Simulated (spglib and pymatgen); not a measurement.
**Cs(TeO$_{3}$)$_{2}$ structure problem**

```cif
data_Cs6O36Te12
_chemical_formula_sum 'Cs6 Te12 O36'
_space_group_name_H-M_alt 'R-3m :H'
_space_group_IT_number 166
_space_group_name_Hall '-R 3 2"'
_cell_length_a 7.30209
_cell_length_b 7.30209
_cell_length_c 18.34589
_cell_angle_alpha 90.000
_cell_angle_beta 90.000
_cell_angle_gamma 120.000
loop_
_atom_site_label
_atom_site_type_symbol
_atom_site_symmetry_multiplicity
_atom_site_Wyckoff_symbol
_atom_site_fract_x
_atom_site_fract_y
_atom_site_fract_z
_atom_site_occupancy
Cs1 Cs 6 c 0.00000 0.00000 0.12277 1
Te1 Te 9 e 0.00000 0.50000 0.00000 1
Te2 Te 3 b 0.00000 0.00000 0.50000 1
O1 O 18 h 0.40681 0.20341 0.01863 1
O2 O 18 h 0.06130 0.53065 0.10142 1
```

Which lines does a powder of this crystal give with Ag Kα radiation (λ = 0.560885 Å)?

Simulated powder pattern, Ag Kα, λ = 0.560885 Å (kinematic, ideal powder, no thermal factors, no anomalous dispersion; the 30 strongest lines at most, above 1 %, up to 2θ = 30°):

| 2θ (°) | d (Å) | I/Imax (%) | hkl |
|---|---|---|---|
| 5.26 | 6.115 | 8.3 | (0003) |
| 5.38 | 5.979 | 15 | (1 0 -1 1) |
| 8.66 | 3.713 | 21 | (1 0 -1 4) |
| 8.81 | 3.651 | 18 | (1 1 -2 0) |
| 10.14 | 3.174 | 54 | (0 1 -1 5) |
| 10.27 | 3.135 | 100 | (1 1 -2 3) |
| 10.33 | 3.116 | 54 | (0 2 -2 1) |
| 10.52 | 3.058 | 18 | (0006) |
| 10.77 | 2.989 | 60 | (2 0 -2 2) |
| 15.82 | 2.038 | 9.6 | (0009) |
| 15.98 | 2.018 | 8.6 | (0 2 -2 7) |
| 16.10 | 2.003 | 23 | (1 2 -3 5) |
| 16.18 | 1.993 | 34 | (3 0 -3 3)+(0 3 -3 3) |
| 17.38 | 1.856 | 43 | (2 0 -2 8) |
| 17.67 | 1.826 | 45 | (2 2 -4 0) |
| 19.51 | 1.655 | 9.3 | (1 2 -3 8) |
| 19.71 | 1.638 | 7.8 | (1 3 -4 4) |
| 20.03 | 1.613 | 8.8 | (0 1 -1 11) |
| 20.36 | 1.587 | 12 | (0 2 -2 10) |
| 20.42 | 1.582 | 18 | (3 1 -4 5) |
| 20.51 | 1.575 | 9.1 | (4 0 -4 1) |
| 20.61 | 1.567 | 17 | (2 2 -4 6) |
| 20.74 | 1.558 | 10 | (0 4 -4 2) |
| 23.66 | 1.368 | 9.7 | (1 2 -3 11) |
| 23.80 | 1.360 | 14 | (2 2 -4 9) |
| 23.99 | 1.349 | 11 | (2 3 -5 5) |
| 24.05 | 1.346 | 18 | (1 4 -5 3)+(4 1 -5 3) |
| 24.88 | 1.302 | 15 | (0 4 -4 8) |
| 26.69 | 1.215 | 6.7 | (2 1 -3 13) |
| 27.38 | 1.185 | 8.5 | (4 2 -6 2) |

The structure is the DFT-relaxed one (GGA, GGA+U or r2SCAN) of Materials Project entry mp-561786. Analysis: spglib and pymatgen, 0.01 Å.
